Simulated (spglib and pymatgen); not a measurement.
Simulated powder pattern, Co Kα, λ = 1.79026 Å (kinematic, ideal powder, no thermal factors, no anomalous dispersion; the 14 strongest lines at most, above 1 %, up to 2θ = 90°):

```csv
2θ (°),I/Imax (%)
22.75,61
23.27,25
23.39,32
26.57,100
26.86,46
37.18,48
38.07,95
38.21,94
38.67,45
54.72,50
55.35,27
68.58,21
69.48,23
69.77,21
```

Question: Pick the candidate that matches the pattern.
A. CaNiP2O7, P-1 (No. 2), a = 6.3130 Å, b = 6.5564 Å, c = 7.0189 Å, α = 83.26°, β = 89.76°, γ = 68.20°
B. Ca2NiIrO6, P2₁/c (No. 14), a = 5.4219 Å, b = 5.6318 Å, c = 9.4345 Å, α = γ = 90.00°, β = 124.88°
C. Ca2NiOsO6, P2₁/c (No. 14), a = 5.4078 Å, b = 5.6152 Å, c = 9.3937 Å, α = γ = 90.00°, β = 124.85°
D. Ca2InOsO6, P2₁/c (No. 14), a = 5.5434 Å, b = 5.7576 Å, c = 9.6488 Å, α = γ = 90.00°, β = 124.49°

Answer: C, Ca2NiOsO6, P2₁/c (No. 14), a = 5.4078 Å, b = 5.6152 Å, c = 9.3937 Å, α = γ = 90.00°, β = 124.85°

Other candidates: Ca2InOsO6, DFT-relaxed, Materials Project mp-1188515; CaNiP2O7, DFT-relaxed, Materials Project mp-1042016; Ca2NiIrO6, DFT-relaxed, Materials Project mp-1047142.

The structure is the DFT-relaxed one (GGA, GGA+U or r2SCAN) of Materials Project entry mp-22020. Worked out with spglib and pymatgen to 0.01 Å.
